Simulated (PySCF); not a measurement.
Gas-phase reaction: 2 H₂SiNH + 3 H₂ ⇌ 2 NH₃ + 2 SiH₃

Energies from PySCF (xtb for GFN2), thermal terms from the rigid-rotor harmonic-oscillator model, ideal gas at 1 bar. † marks an energy on the PBE0/def2-TZVP geometry and frequencies; other levels use their own. CCSD(T) freezes the core. 6-31G* has spherical d functions here. Open shells (unrestricted): SiH₃ (multiplicity 2); the rest are closed-shell singlets. GFN2 has no spin-polarisation term. B3LYP is the form with VWN-RPA correlation. H₂SiNH: computed as isolated molecules; such fragments, hydroxides, amides, oligomers or adducts are transient or little studied in the gas. CCSD(T) isn't extrapolated to the basis-set limit.

```json
[
 {"level": "B3LYP/6-31G*", "ΔH°(298 K), kJ": "-41"},
 {"level": "B3LYP/def2-TZVP†", "ΔH°(298 K), kJ": "-36"},
 {"level": "CCSD(T)/def2-TZVPP†", "ΔH°(298 K), kJ": "-41"},
 {"level": "GFN2-xTB", "ΔH°(298 K), kJ": "?"},
 {"level": "HF/6-31G*", "ΔH°(298 K), kJ": "-201"},
 {"level": "HF/def2-TZVP†", "ΔH°(298 K), kJ": "?"},
 {"level": "M06-2X/def2-TZVP†", "ΔH°(298 K), kJ": "?"},
 {"level": "PBE0/def2-QZVP†", "ΔH°(298 K), kJ": "-89"},
 {"level": "ωB97M-V/def2-TZVP†", "ΔH°(298 K), kJ": "-29"},
 {"level": "ωB97X-V/def2-TZVP†", "ΔH°(298 K), kJ": "?"}
]
```

Q: Complete the blanks.

A: 
- GFN2-xTB, ΔH°(298 K), kJ: 200
- HF/def2-TZVP†, ΔH°(298 K), kJ: -183
- M06-2X/def2-TZVP†, ΔH°(298 K), kJ: -40
- ωB97X-V/def2-TZVP†, ΔH°(298 K), kJ: -52
